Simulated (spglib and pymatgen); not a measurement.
## La₆Mg₂₂Al structure problem

La6Mg22Al: cubic, a = 14.5702 Å, b = 14.5702 Å, c = 14.5702 Å, α = 90.00°, β = 90.00°, γ = 90.00°.

### Question
Give the spacings of the planes (-1 3 1) and (-1 -2 3) and the angle between them.

### Answer
d(-1 3 1) = 4.393 Å, d(-1 -2 3) = 3.894 Å, angle between normals 99.3°; both lie in the zone [11 2 5].

### Question
Give the spacings of the planes (3 -2 1) and (-1 0 2) and the angle between them.

### Answer
d(3 -2 1) = 3.894 Å, d(-1 0 2) = 6.516 Å, angle between normals 96.9°; both lie in the zone [-4 -7 -2].

### Question
Compute d for (321) and (-1 0 2) and their interplanar angle.

### Answer
d(321) = 3.894 Å, d(-1 0 2) = 6.516 Å, angle between normals 96.9°; both lie in the zone [4 -7 2].

Coordinates from mp-640898 of the Materials Project (computed, not measured). By spglib and pymatgen, symprec 0.01 Å.
